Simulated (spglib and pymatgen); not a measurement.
**KNdTiO4 in Pbcm**

Space group Pbcm (No. 57); a = 13.412 Å, b = 5.480 Å, c = 5.442 Å, α = β = γ = 90.00°

```tsv
atom	site	symmetry	x	y	z
K	4d	..m	0.4072	0.4916	0.2500
Nd	4d	..m	0.1044	0.4854	0.2500
Ti	4d	..m	0.7459	0.4972	0.2500
O	4d	..m	0.0668	0.0415	0.2500
O	4c	2..	0.2295	0.2500	0.0000
O	4d	..m	0.6145	0.4868	0.2500
O	4c	2..	0.2169	0.7500	0.0000
```

### Question
Decompose the zone-centre vibrations into irreducible representations and say which are IR or Raman active.

### Answer
Point group mmm, 28 atoms in the primitive cell, 84 modes. Γ = 12Ag + 14B1g + 9B2g + 7B3g + 7Au + 9B1u + 14B2u + 12B3u. Acoustic: B1u + B2u + B3u. IR active: 8B1u + 13B2u + 11B3u. Raman active: 12Ag + 14B1g + 9B2g + 7B3g. Silent: 7Au. (Labels as in phonopy's character tables, standard setting.)

Coordinates from mp-1211538 of the Materials Project (computed, not measured). Worked out with spglib and pymatgen to 0.01 Å.
